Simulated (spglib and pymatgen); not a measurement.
```
Na2HF4
1.0
    4.66098     0.00000     0.00000
    0.00000     3.49592     0.00000
   -2.07606     0.00000     5.48236
Na H F
2 1 4
Direct
  0.50000   0.00000   0.50000
  0.00000   0.50000   0.00000
  0.00000   0.50000   0.50000
  0.65623   0.00000   0.92476
  0.34377   0.00000   0.07524
  0.17340   0.50000   0.40558
  0.82660   0.50000   0.59442
```

**Question.** Compute the reciprocal basis b1, b2, b3 (a_i·b_j = 2π δ_ij).

**Answer.** rows in 1/Å:
```
1.3480  0.0000  0.5105
0.0000  1.7973  0.0000
0.0000  0.0000  1.1461
```

Zone volume 2.777 Å⁻³.

**Question.** How many irreducible k-points remain of a Γ-centred 8×10×6 mesh, with time reversal?

**Answer.** 156 of 480.

Structure: Materials Project mp-37458, relaxed with DFT. Analysis: spglib and pymatgen, 0.01 Å.
